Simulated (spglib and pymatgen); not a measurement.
# Dy3Al2: a form to analyse

An unreduced description of a crystal follows.

```yaml
crystal:
  lattice:
    - [3.84893, -0.51194, -10.49452]
    - [-10.85916, 2.28255, 1.44223]
    - [12.63727, 1.85155, 5.40311]
  atoms:
    - { symbol: Al, position: [0.52352, 0.58889, 0.40763] }
    - { symbol: Al, position: [0.13312, 0.19849, 0.01723] }
    - { symbol: Al, position: [0.28688, 0.11561, 0.67099] }
    - { symbol: Al, position: [0.28688, 0.87897, 0.93435] }
    - { symbol: Al, position: [0.89648, 0.48857, 0.54395] }
    - { symbol: Al, position: [0.52352, 0.35225, 0.67099] }
    - { symbol: Al, position: [0.13312, 0.96185, 0.28059] }
    - { symbol: Al, position: [0.89648, 0.72521, 0.28059] }
    - { symbol: Dy, position: [0.00828, 0.83701, 0.97579] }
    - { symbol: Dy, position: [0.55922, 0.38795, 0.47579] }
    - { symbol: Dy, position: [0.41172, 0.24045, 0.97579] }
    - { symbol: Dy, position: [0.46000, 0.78873, 0.72579] }
    - { symbol: Dy, position: [0.86078, 0.99107, 0.27735] }
    - { symbol: Dy, position: [0.41172, 0.64389, 0.87923] }
    - { symbol: Dy, position: [0.46000, 0.78873, 0.22579] }
    - { symbol: Dy, position: [0.00828, 0.43357, 0.07235] }
    - { symbol: Dy, position: [0.55922, 0.08639, 0.67423] }
    - { symbol: Dy, position: [0.96000, 0.28873, 0.72579] }
    - { symbol: Dy, position: [0.96000, 0.28873, 0.22579] }
    - { symbol: Dy, position: [0.86078, 0.68951, 0.47579] }
```

Q: Determine the space group and list the independent atoms.

A: Tetragonal, point group 4/mmm, Pearson symbol tP20; the primitive cell holds 20 atoms. Sites, in one of the equivalent choices of origin:

Space group P4₂/mnm (No. 136); a = 8.1921 Å, b = 8.1921 Å, c = 7.6223 Å, α = 90.00°, β = 90.00°, γ = 90.00°

```json
[
 {"atom": "Dy", "site": "4d", "symmetry": "-4..", "x": "0.0000", "y": "0.5000", "z": "0.2500"},
 {"atom": "Dy", "site": "4f", "symmetry": "m.2m", "x": "0.3492", "y": "0.3492", "z": "0.0000"},
 {"atom": "Dy", "site": "4g", "symmetry": "m.2m", "x": "0.2983", "y": "0.2983", "z": "0.5000"},
 {"atom": "Al", "site": "8j", "symmetry": "..m", "x": "0.1183", "y": "0.1183", "z": "0.1952"}
]
```

Structure: Materials Project mp-571624, relaxed with DFT. Analysis: spglib and pymatgen, 0.01 Å.
